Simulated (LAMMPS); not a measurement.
Simulation of a symmetric tilt boundary about [001] in ZnS (zinc blende), boundary plane (410).

Computed with classical MD, pair style sw, file CdTeZnSeHgS0.sw (LAMMPS).

Σ17, energy 0.99 J/m² at 0 K; heated in steps, 60 ps sampled at each, free outer surfaces; steps at which the grains lost their order are left out.

| T (K) | disordered width (Å) | disordered share in the grains |
|---|---|---|
| 1000 | 3.8 | 0.00 |
| 1400 | 4.2 | 0.02 |
| 1600 | 4.4 | 0.03 |
| 1800 | … | 0.05 |
| 1940 | … | 0.09 |

Problem. Fill in the missing entries.

Solution. 
- 1940, disordered width (Å): 5.3
- 1800, disordered width (Å): 5.0
